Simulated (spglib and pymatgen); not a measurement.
```cif
data_F28Nb4O4Se4
_chemical_formula_sum 'Nb4 Se4 O4 F28'
_space_group_name_H-M_alt 'Pnma'
_space_group_IT_number 62
_space_group_name_Hall '-P 2ac 2n'
_cell_length_a 11.03597
_cell_length_b 7.88240
_cell_length_c 7.00467
_cell_angle_alpha 90.000
_cell_angle_beta 90.000
_cell_angle_gamma 90.000
loop_
_atom_site_label
_atom_site_type_symbol
_atom_site_symmetry_multiplicity
_atom_site_Wyckoff_symbol
_atom_site_fract_x
_atom_site_fract_y
_atom_site_fract_z
_atom_site_occupancy
Nb1 Nb 4 c 0.15040 0.25000 0.29950 1
Se1 Se 4 c 0.00350 0.75000 0.25440 1
O1 O 4 c 0.01430 0.25000 0.51330 1
F1 F 8 d 0.09890 0.09090 0.80310 1
F2 F 4 c 0.01290 0.25000 0.13010 1
F3 F 4 c 0.26690 0.25000 0.10630 1
F4 F 4 c 0.23880 0.75000 0.00670 1
F5 F 8 d 0.13840 0.00560 0.30660 1
```

Problem. Compute the powder pattern for Cu Kα radiation (λ = 1.54184 Å).

Solution. Simulated powder pattern, Cu Kα, λ = 1.54184 Å (kinematic, ideal powder, no thermal factors, no anomalous dispersion; the 30 strongest lines at most, above 1 %, up to 2θ = 90°):

```
2θ (°)  d (Å)  I/Imax (%)    hkl
------  -----  ----------  -----
16.06   5.518          14  (200)
18.76   4.731         8.1  (111)
19.64   4.520          71  (210)
20.49   4.335          44  (201)
22.56   3.941          83  (020)
23.42   3.798         100  (211)
25.43   3.502          51  (002)
26.70   3.338         9.0  (102)
30.22   2.957         9.8  (202)
30.66   2.916          17  (221)
32.34   2.769          26  (212)
34.25   2.618         7.8  (022)
34.95   2.567         7.3  (401)
36.82   2.441          31  (411)
37.24   2.415          18  (312)
38.04   2.365         9.1  (222)
39.89   2.260          14  (420)
40.13   2.247          16  (231)
43.63   2.075          13  (213)
46.04   1.971         8.8  (303)
46.06   1.971          21  (040)
49.65   1.836          24  (431)
50.90   1.794          19  (241)
52.65   1.738          15  (413)
52.94   1.730         6.9  (104)
55.10   1.667         8.0  (620)
58.74   1.572         7.3  (513)
61.63   1.505          11  (622)
63.02   1.475          11  (433)
75.78   1.255         8.3  (642)
```

Coordinates from mp-17921 of the Materials Project (computed, not measured). Worked out with spglib and pymatgen to 0.01 Å.
